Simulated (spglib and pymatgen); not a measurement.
Space group P2₁/c (No. 14); a = 8.371 Å, b = 5.131 Å, c = 12.575 Å, α = γ = 90.00°, β = 115.66°

```
atom  site  symmetry       x       y       z
----  ----  --------  ------  ------  ------
Cu      4e         1  0.1804  0.6331  0.2498
Te      4e         1  0.2778  0.9762  0.1449
Te      4e         1  0.4142  0.2905  0.3531
Br      4e         1  0.0861  0.8860  0.3795
```

Question: List the spots of the zero-order Laue zone for the beam along [101].

Answer: one of each Friedel pair, out to 0.60 1/Å (kinematic intensities, thin crystal, no double diffraction; above 0.5 % of the strongest):

| hkl | g (1/Å) | d (Å) | I (%) |
|---|---|---|---|
| 2 0 -2 | 0.247 | 4.053 | 13 |
| 2 1 -2 | 0.314 | 3.180 | 24 |
| 2 -1 -2 | 0.314 | 3.180 | 24 |
| 020 | 0.390 | 2.566 | 0.8 |
| 3 1 -3 | 0.418 | 2.391 | 17 |
| 3 -1 -3 | 0.418 | 2.391 | 17 |
| 2 2 -2 | 0.461 | 2.168 | 28 |
| 2 -2 -2 | 0.461 | 2.168 | 28 |
| 4 0 -4 | 0.493 | 2.026 | 18 |
| 4 1 -4 | 0.531 | 1.885 | 100 |
| 4 -1 -4 | 0.531 | 1.885 | 100 |
| 3 2 -3 | 0.537 | 1.860 | 79 |
| 3 -2 -3 | 0.537 | 1.860 | 79 |
| 1 3 -1 | 0.598 | 1.674 | 75 |
| 1 -3 -1 | 0.598 | 1.674 | 75 |

The structure is the DFT-relaxed one (GGA, GGA+U or r2SCAN) of Materials Project entry mp-31036. (spglib and pymatgen; tolerance 0.01 Å.)
